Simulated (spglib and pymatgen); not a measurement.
## CeSi$_{2}$: one structure

This cell was written in a non-standard basis with a shifted origin.

```cif
data_Ce2Si4
_chemical_formula_sum 'Ce2 Si4'
_space_group_name_H-M_alt 'P 1'
_space_group_IT_number 1
_cell_length_a 7.59143
_cell_length_b 5.91131
_cell_length_c 4.17993
_cell_angle_alpha 45.000
_cell_angle_beta 74.020
_cell_angle_gamma 90.000
loop_
_space_group_symop_operation_xyz
  'x, y, z'
loop_
_atom_site_label
_atom_site_type_symbol
_atom_site_fract_x
_atom_site_fract_y
_atom_site_fract_z
_atom_site_occupancy
Ce1 Ce 0.39886 0.35858 0.16408 1
Ce2 Ce 0.89886 0.10858 0.16408 1
Si1 Si 0.73056 0.52443 0.33238 1
Si2 Si 0.06716 0.69273 0.99578 1
Si3 Si 0.23056 0.77443 0.33238 1
Si4 Si 0.56716 0.94273 0.99578 1
```

### Question
Find the space group, the conventional cell and the occupied Wyckoff positions.

### Answer
Tetragonal, point group 4/mmm, Pearson symbol tI12; the primitive cell holds 6 atoms. Sites, in one of the equivalent choices of origin:

Space group I4₁/amd, origin choice 1 (No. 141); a = b = 4.180 Å, c = 13.985 Å, α = β = γ = 90.00°

```
atom  site  symmetry       x       y       z
----  ----  --------  ------  ------  ------
Ce      4b      -4m2  0.0000  0.0000  0.5000
Si      8e      2mm.  0.0000  0.0000  0.0841
```

The structure is the DFT-relaxed one (GGA, GGA+U or r2SCAN) of Materials Project entry mp-1898. Worked out with spglib and pymatgen to 0.01 Å.
